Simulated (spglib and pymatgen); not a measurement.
This cell was written in a non-standard basis with a shifted origin.

```cif
data_La4Mn8O20
_chemical_formula_sum 'La4 Mn8 O20'
_space_group_name_H-M_alt 'P 1'
_space_group_IT_number 1
_cell_length_a 9.70587
_cell_length_b 10.56129
_cell_length_c 8.79738
_cell_angle_alpha 146.406
_cell_angle_beta 90.000
_cell_angle_gamma 70.542
loop_
_space_group_symop_operation_xyz
  'x, y, z'
loop_
_atom_site_label
_atom_site_type_symbol
_atom_site_fract_x
_atom_site_fract_y
_atom_site_fract_z
_atom_site_occupancy
La1 La 0.23822 0.63406 0.90299 1
La2 La 0.52970 0.34258 0.26591 1
La3 La 0.73822 0.13406 0.55739 1
La4 La 0.02970 0.84258 0.61151 1
Mn1 Mn 0.38396 0.23005 0.82618 1
Mn2 Mn 0.88396 0.24659 0.34272 1
Mn3 Mn 0.88396 0.73005 0.82618 1
Mn4 Mn 0.38396 0.74659 0.34272 1
Mn5 Mn 0.29400 0.07828 0.02572 1
Mn6 Mn 0.47392 0.89836 0.14318 1
Mn7 Mn 0.79400 0.57828 0.32310 1
Mn8 Mn 0.97392 0.39836 0.84580 1
O1 O 0.03581 0.33647 0.37009 1
O2 O 0.38396 0.76720 0.86333 1
O3 O 0.48005 0.64203 0.03158 1
O4 O 0.28787 0.83421 0.63692 1
O5 O 0.73211 0.64017 0.79881 1
O6 O 0.38396 0.20944 0.30557 1
O7 O 0.23211 0.14017 0.67379 1
O8 O 0.78787 0.83461 0.72416 1
O9 O 0.53854 0.33374 0.98103 1
O10 O 0.53581 0.83647 0.49511 1
O11 O 0.78787 0.33421 0.22376 1
O12 O 0.98005 0.64243 0.94514 1
O13 O 0.98005 0.14203 0.44474 1
O14 O 0.88396 0.26720 0.86333 1
O15 O 0.03854 0.83374 0.87871 1
O16 O 0.28787 0.33461 0.13732 1
O17 O 0.22938 0.64290 0.18787 1
O18 O 0.48005 0.14243 0.53198 1
O19 O 0.72938 0.14290 0.29019 1
O20 O 0.88396 0.70944 0.30557 1
```

**Question.** Determine the space group and list the independent atoms.

**Answer.** Orthorhombic, point group mmm, Pearson symbol oP32; the primitive cell holds 32 atoms. Sites, in one of the equivalent choices of origin:

Space group Pbam (No. 55); a = 7.7496 Å, b = 8.7974 Å, c = 5.8435 Å, α = β = γ = 90.00°

| atom | site | symmetry | x | y | z |
|---|---|---|---|---|---|
| La | 4g | ..m | 0.1457 | 0.1728 | 0.0000 |
| Mn | 4h | ..m | 0.4100 | 0.3513 | 0.5000 |
| Mn | 4f | ..2 | 0.0000 | 0.5000 | 0.2583 |
| O | 8i | 1 | 0.4039 | 0.2066 | 0.2498 |
| O | 4h | ..m | 0.1518 | 0.4375 | 0.5000 |
| O | 4e | ..2 | 0.0000 | 0.0000 | 0.2789 |
| O | 4g | ..m | 0.1546 | 0.4488 | 0.0000 |

Coordinates from mp-21444 of the Materials Project (computed, not measured). By spglib and pymatgen, symprec 0.01 Å.
